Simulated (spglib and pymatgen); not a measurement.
Simulated powder pattern, Fe Kα, λ = 1.93735 Å (kinematic, ideal powder, no thermal factors, no anomalous dispersion; the 14 strongest lines at most, above 1 %, up to 2θ = 90°):

```csv
2θ (°),I/Imax (%)
23.34,16
38.49,15
38.61,50
45.48,100
45.50,87
45.72,93
55.55,40
55.95,19
74.52,24
74.54,26
75.05,24
82.42,22
82.48,22
82.79,86
```

Question: Which structure gives this pattern?
(A) K3NiO2, P4₂/mnm (No. 136), a = b = 6.1135 Å, c = 7.0411 Å, α = β = γ = 90.00°
(B) Na2NiO2, Cmc2₁ (No. 36), a = 2.8654 Å, b = 10.2165 Å, c = 8.3011 Å, α = β = γ = 90.00°
(C) Fe2NiO4, Imma (No. 74), a = 5.8777 Å, b = 5.8814 Å, c = 8.2598 Å, α = β = γ = 90.00°
(D) Fe(NiO2)2, Fd-3m, origin choice 1 (No. 227), a = b = c = 8.1904 Å, α = β = γ = 90.00°

Answer: C, Fe2NiO4, Imma (No. 74), a = 5.8777 Å, b = 5.8814 Å, c = 8.2598 Å, α = β = γ = 90.00°

Other candidates: Fe(NiO2)2, DFT-relaxed, Materials Project mp-640147; K3NiO2, DFT-relaxed, Materials Project mp-1102898; Na2NiO2, DFT-relaxed, Materials Project mp-18765.

Structure: Materials Project mp-35596, relaxed with DFT. Analysis: spglib and pymatgen, 0.01 Å.
